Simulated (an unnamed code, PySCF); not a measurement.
Process, species as SMILES: F[Si](Br)(Br)Br [tribromo(fluoro)silane] -> Br[Si](Br)Br + F atom (the F-Si bond at the site shown breaks; other sites are not compared here)
Each molecule is optimised on its own at B3LYP-D3(BJ)/def2-TZVP (unnamed code). Frequencies are from the unnamed code or PySCF.

Quantity: bond dissociation energy (enthalpy at 298 K, with B3LYP-D3(BJ) rigid-rotor harmonic-oscillator terms), in kcal/mol. Valence correlation only, unless marked. Open shells are spin-unrestricted. No spin-orbit coupling. The frozen core is the preceding noble-gas configuration, with the filled d and f shells of earlier blocks. No relativistic terms. CBS marks a two-point X^-3 extrapolation of the correlation energy; Hartree-Fock from the larger set. The bracket is a focal-point correction in the basis named.

RI-MP2/CBS(def2-TZVPPD,def2-QZVPPD)+[CCSD(T)-MP2]/def2-TZVPPD (unnamed code) gives 151.3 kcal/mol.

Another calculation gave 142.3 kcal/mol. Which level was it?
A) PBE-QIDH/def2-TZVPD (unnamed code)
B) revPBE/def2-TZVPD (unnamed code)
C) HSE06/def2-TZVPD (unnamed code)
D) wB97X-V/def2-TZVPD (unnamed code)

C, HSE06/def2-TZVPD (unnamed code). The others give 149.4 (wB97X-V), 137.6 (revPBE), 146.8 (PBE-QIDH) kcal/mol.
